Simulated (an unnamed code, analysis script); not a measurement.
Entries from a set of simulations; values are calculated unless marked as measured.

**MnSi: how near to magnetism**

It takes space group P2_13 (No. 198, cubic). Conventional cell: a = 4.548 Å, b = 4.548 Å, c = 4.548 Å, α = 90.00°, β = 90.00°, γ = 90.00°. Nearest to Mn lie 7 Si at 2.30 to 2.53 Å. Nearest to Si lie 7 Mn at 2.30 to 2.53 Å. Farther neighbours are not listed.

```xyz
8
Lattice="4.5480 0.0000 0.0000 0.0000 4.5480 0.0000 0.0000 0.0000 4.5480" Properties=species:S:1:pos:R:3 pbc="T T T"
Mn    0.6276    0.6276    0.6276
Mn    1.6464    3.9204    2.9016
Mn    2.9016    1.6464    3.9204
Mn    3.9204    2.9016    1.6464
Si    3.8476    3.8476    3.8476
Si    2.9744    0.7004    1.5736
Si    1.5736    2.9744    0.7004
Si    0.7004    1.5736    2.9744
```

- method: PBEsol, PAW set soft_1 (files made for PBE); collinear runs at fixed total moment and in a field on the spins (and 4 further levels or steps)
- program: the unnamed code and analysis script 1
- settings of one run: cutoff 420 eV, 9×9×9 k-mesh, Fermi-Dirac occupations, smearing width 0.05 eV
- notes: The database entry behind the starting cell differs from later determinations by our own check (0.1 to 0.3 % short, probably kX units). Among the fixed moments, E(M) falls 194 meV below the state without spin and is lowest near 4 μB on this grid. In doubt: the program’s search for lower states was switched off, so a lower magnetic state than those reached may exist.
- state of the free run: ferromagnetic
- net moment of the free run: 3.89 μB
- energy of the free run from the state without spin: -196 meV a cell
- lowest of the fixed moments tried: M = 4 μB, -194 meV
- dM/dB between 0 and 300 T: 0.234 μB a cell per 1000 T

At this level the system is magnetic: the free run keeps 0.983 μB on the largest site. No other order was typed. The free run, at 3.89 μB, lies 196 meV under the state without spin and so below every fixed moment tried: the minimum falls between two of them.

Wall times in the study that this comes from, which may hold more runs than are used here (unnamed code, MnSi, 8 atoms, cutoff 420 eV), on shared hosts:

| run | level | k-mesh | hardware | runs | wall time |
| --- | --- | --- | --- | --- | --- |
| SCF | PBEsol, spin-polarised | 8×8×8 | 1 thread of Intel Xeon 6975P-C (Granite Rapids) | 1 | 30 s |
| SCF, from a saved state | PBEsol, spin-polarised | 9×9×9 | 2 threads of Intel Xeon 6975P-C (Granite Rapids) | 1 | 8 s |
| SCF | PBEsol | 9×9×9 | 1 thread of Intel Xeon 6975P-C (Granite Rapids) | 2 | 8.4 s each |
| SCF | PBEsol, spin-polarised | 9×9×9 | 1 thread of Intel Xeon 6975P-C (Granite Rapids) | 12 | 18 s to 2.5 min each |
| SCF (stopped at its time limit) | PBEsol, spin-polarised | 9×9×9 | 1 thread of Intel Xeon 6975P-C (Granite Rapids) | 1 | 2.5 min |

Each time is that of one step. Some steps read the files of earlier runs, which need not all be listed here.

[Logs and program files are shortened in this print: banners, set-up blocks, solver, clock and traceback lines can be left out without a mark of their own.]

[Logs are printed without paths, hosts, clocks, repeated set-up lines and the standing remarks that a program may print on its own settings, such as how far it seeks lower states.]

[Hosts, paths, dates, database ids (printed as entryN), source tags and the programs' standing remarks are cut or masked in the printed files.]
